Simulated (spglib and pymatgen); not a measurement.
Space group Ibam (No. 72); a = 9.7432 Å, b = 11.7346 Å, c = 5.9405 Å, α = β = γ = 90.00°

```csv
atom,site,symmetry,x,y,z
Ce,8j,..m,0.2668,0.3683,0.0000
Ni,8j,..m,0.1097,0.1381,0.0000
Ni,4b,222,0.0000,0.5000,0.2500
Ge,8g,.2.,0.0000,0.2690,0.2500
Ge,8j,..m,0.3440,0.1009,0.0000
Ge,4a,222,0.0000,0.0000,0.2500
```

Task: Do the factor-group analysis of the Γ-point phonons.

Result: Point group mmm, 20 atoms in the primitive cell, 60 modes. Γ = 7Ag + 10B1g + 6B2g + 7B3g + 4Au + 7B1u + 9B2u + 10B3u. Acoustic: B1u + B2u + B3u. IR active: 6B1u + 8B2u + 9B3u. Raman active: 7Ag + 10B1g + 6B2g + 7B3g. Silent: 4Au. (Labels as in phonopy's character tables, standard setting.)

Coordinates from mp-1213960 of the Materials Project (computed, not measured). Worked out with spglib and pymatgen to 0.01 Å.
